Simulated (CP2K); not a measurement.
CP2K 2026.2, DFT, PBE, Gaussian and plane waves, DZVP-MOLOPT bases, GTH-PBE potentials: Sr3BiN, atoms displaced (from the phase in space group 221, mp-570008) (NSr3Bi), 5 atoms. Basis and mesh were picked for this test and aren't claimed converged.

```yaml
cell: 5.23, 5.23, 5.23 Å; 90, 90, 90°
distance_to_the_nearest_atom: 2.56 to 3.62 Å
task: scf
basis: N=DZVP-MOLOPT-SR-GTH-q5 Sr=DZVP-MOLOPT-SR-GTH-q10 Bi=DZVP-MOLOPT-SR-GTH-q5
GLOBAL/RUN_TYPE: ENERGY_FORCE
GLOBAL/PRINT_LEVEL: LOW
QS/METHOD: GPW
QS/EPS_DEFAULT: 1e-12
MGRID/CUTOFF: 400 Ry
MGRID/REL_CUTOFF: 50 Ry
SCF/SCF_GUESS: ATOMIC
SCF/EPS_SCF: 1e-06
SCF/MAX_SCF: 150
SCF/DIAGONALIZATION/ALGORITHM: STANDARD
SCF/ADDED_MOS: 6
SCF/SMEAR/METHOD: FERMI_DIRAC
SCF/SMEAR/ELECTRONIC_TEMPERATURE: [K] 300
KPOINTS/SCHEME: MONKHORST-PACK 4 4 4
KPOINTS/GAMMA_CENTERED: T
GLOBAL/PREFERRED_DIAG_LIBRARY: ELPA (default)
MGRID/NGRIDS: 4 (default)
basis_functions: 68
```

One run each.

All on 2 ranks. Base settings, kept where nothing else is said: SCF/MIXING/METHOD = BROYDEN_MIXING, SCF/MIXING/ALPHA = 0.4, SCF/MIXING/NBUFFER = 8, SCF/MIXING/BETA = 0.5 (default), SCF/MIXING/NSKIP = 0 (default). The settings tried:
- SCF/MIXING/BETA = 1
- SCF/MIXING/NBUFFER = 2
- SCF/MIXING/ALPHA = 0.02
- SCF/MIXING/METHOD = DIRECT_P_MIXING, SCF/MIXING/NBUFFER = not set
- SCF/MIXING/ALPHA = 0.3
- SCF/MIXING/ALPHA = 0.05
- SCF/MIXING/BETA = 0.25
- SCF/MIXING/NBUFFER = 20
- the base settings
- SCF/MIXING/METHOD = PULAY_MIXING
- SCF/MIXING/NSKIP = 2
- SCF/MIXING/ALPHA = 0.6
- SCF/MIXING/METHOD = KERKER_MIXING
- SCF/MIXING/BETA = 2.5

Question: Predict which of these converge in the fewest SCF steps.

Answer: Fewest SCF steps, with those close behind: SCF/MIXING/METHOD = PULAY_MIXING (10); SCF/MIXING/ALPHA = 0.6 (12); SCF/MIXING/ALPHA = 0.3 (13); SCF/MIXING/NBUFFER = 20 (13); SCF/MIXING/BETA = 0.25 (13). Most among those that reach the base run's result: SCF/MIXING/METHOD = KERKER_MIXING (38). No convergence: SCF/MIXING/METHOD = DIRECT_P_MIXING, SCF/MIXING/NBUFFER = not set (not converged within MAX_SCF = 150).

| setting | SCF steps | end |
|---|---|---|
| SCF/MIXING/METHOD = PULAY_MIXING | 10 | converged |
| SCF/MIXING/ALPHA = 0.6 | 12 | converged |
| SCF/MIXING/ALPHA = 0.3 | 13 | converged |
| SCF/MIXING/NBUFFER = 20 | 13 | converged |
| SCF/MIXING/BETA = 0.25 | 13 | converged |
| the base settings | 14 | converged |
| SCF/MIXING/BETA = 1 | 15 | converged |
| SCF/MIXING/NBUFFER = 2 | 16 | converged |
| SCF/MIXING/NSKIP = 2 | 16 | converged |
| SCF/MIXING/ALPHA = 0.05 | 20 | converged |
| SCF/MIXING/ALPHA = 0.02 | 20 | converged |
| SCF/MIXING/BETA = 2.5 | 25 | converged |
| SCF/MIXING/METHOD = KERKER_MIXING | 38 | converged |
| SCF/MIXING/METHOD = DIRECT_P_MIXING, SCF/MIXING/NBUFFER = not set | 150 | not converged |
